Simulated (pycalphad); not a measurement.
Source of the numbers: pycalphad with the COST 507 light-alloy database (1999); pressure 1 atm. The data set is of 1999 and partly superseded. Diffusion is slow at the low end, where real alloys seldom reach equilibrium.

Molar enthalpy of Cr-0.19Cu (at.%) in equilibrium (SER reference):

| T (K) | H (kJ/mol) | phases |
|---|---|---|
| 2350 | 101.06 | liquid |
| 2270 | 97.07 | liquid |
| 2230 | 95.07 | liquid |
| 2190 | 93.07 | liquid |
| 2110 | 68.34 | bcc + liquid |
| 2030 | 63.19 | bcc + liquid |
| 1950 | 58.64 | bcc + liquid |
| 1870 | 54.41 | bcc + liquid |
| 1790 | 50.39 | bcc + liquid |
| 1710 | 46.58 | bcc + liquid |
| 1630 | 42.96 | bcc + liquid |
| 1550 | 39.50 | bcc + liquid |
| 1470 | 36.20 | bcc + liquid |
| 1390 | 33.04 | bcc + liquid |
| 1310 | 29.99 | bcc + fcc |
| 1270 | 28.53 | bcc + fcc |
| 1230 | 27.10 | bcc + fcc |
| 1150 | 24.32 | bcc + fcc |
| 1070 | 21.64 | bcc + fcc |
| 990 | 19.07 | bcc + fcc |
| 910 | 16.59 | bcc + fcc |
| 830 | 14.20 | bcc + fcc |
| 750 | 11.88 | bcc + fcc |
| 670 | 9.63 | bcc + fcc |
| 590 | 7.44 | bcc + fcc |
| 510 | 5.31 | bcc + fcc |

Cooling from 2190 K to 1310 K, across the freezing range, releases 63.1 kJ/mol, or 1210 J/g. The slope is 50 J/(mol K) in the liquid and 37 J/(mol K) just below the solidus, where it includes any heat of precipitation. Liquidus 2176 K, solidus 1344 K. Changes were sought between steps of 40 K, so a narrower field can be missed.
